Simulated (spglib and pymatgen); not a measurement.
Simulated powder pattern, Fe Kα, λ = 1.93735 Å (kinematic, ideal powder, no thermal factors, no anomalous dispersion; the 14 strongest lines at most, above 1 %, up to 2θ = 90°):

```
2θ (°)  I/Imax (%)
------  ----------
33.67           28
33.71           55
33.73           27
34.35           42
41.32          100
48.26           13
48.32           13
54.74           22
54.83           22
59.85           16
59.88           16
70.52           17
70.89           10
89.77           11
```

### Question
Which structure gives this pattern?
A) SmAgS2, P2₁ (No. 4), a = 7.7668 Å, b = 7.7633 Å, c = 13.1234 Å, α = γ = 90.00°, β = 90.12°
B) Ag3AuS2, R-3m, hexagonal axes (No. 166), a = b = 7.9111 Å, c = 8.4257 Å, α = β = 90.00°, γ = 120.00°
C) SmAgO2, P6₃/mmc (No. 194), a = b = 3.6330 Å, c = 12.4078 Å, α = β = 90.00°, γ = 120.00°
D) Sm4EuS5, R-3m, hexagonal axes (No. 166), a = b = 4.0439 Å, c = 48.9213 Å, α = β = 90.00°, γ = 120.00°

### Answer
A, SmAgS2, P2₁ (No. 4), a = 7.7668 Å, b = 7.7633 Å, c = 13.1234 Å, α = γ = 90.00°, β = 90.12°

Other candidates: Ag3AuS2, DFT-relaxed, Materials Project mp-34460; SmAgO2, DFT-relaxed, Materials Project mp-754110; Sm4EuS5, DFT-relaxed, Materials Project mp-1219173.

Structure: Materials Project mp-1205094, relaxed with DFT. By spglib and pymatgen, symprec 0.01 Å.
